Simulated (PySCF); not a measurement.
Gas-phase reaction: 2 Al + 2 NH3 + 3 H2 → 2 AlH3.NH3

Computed with PySCF (xtb for GFN2) and rigid-rotor harmonic-oscillator thermochemistry at 1 bar. † marks an energy on the PBE0/def2-TZVP geometry and frequencies; other levels use their own. MP2 freezes the core. 6-31G* has spherical d functions here. Open shells (unrestricted): Al (multiplicity 2, electronic degeneracy 6); the rest are closed-shell singlets. GFN2 has no spin-polarisation term. Spin-orbit splitting is ignored; it lowers the true energy and changes the entropy of Al. B3LYP is the form with VWN-RPA correlation. Adducts (AlH3.NH3) have no counterpoise correction, and HF, PBE, BLYP, B3LYP and PBE0 lack dispersion. AlH3.NH3: computed as isolated molecules; such fragments, hydroxides, amides, oligomers or adducts are transient or little studied in the gas. MP2 isn't extrapolated to the basis-set limit; its ΔH°(298 K) is -692.0 kJ in def2-SVP and -646.0 kJ in def2-TZVPP. The harmonic model lacks anharmonicity and excited electronic states, which grow with temperature; levels with a mode under 35 cm⁻¹ are left out.

ΔH° and ΔS° at 298 K: B3LYP/6-31G* -633 kJ, -565 J/K; BLYP/def2-TZVP† -561 kJ, -566 J/K; GFN2-xTB -1319 kJ, -546 J/K; MP2/def2-TZVPP† -646 kJ, -566 J/K.

Problem. With the heat capacities included, give log10 K (1 bar) at 800, 1000, 1200, 1400, 2000 K from B3LYP/6-31G*, BLYP/def2-TZVP†, GFN2-xTB, MP2/def2-TZVPP†.

Solution. 
```
T (K)  B3LYP/6-31G*  BLYP/def2-TZVP†  GFN2-xTB  MP2/def2-TZVPP†
-----  ------------  ---------------  --------  ---------------
800            11.5              6.7      57.5             12.3
1000            3.2             -0.6      40.4              3.9
1200           -2.2             -5.4      29.1             -1.7
1400           -6.0             -8.7      21.0             -5.6
2000          -12.7            -14.6       6.8            -12.4
```
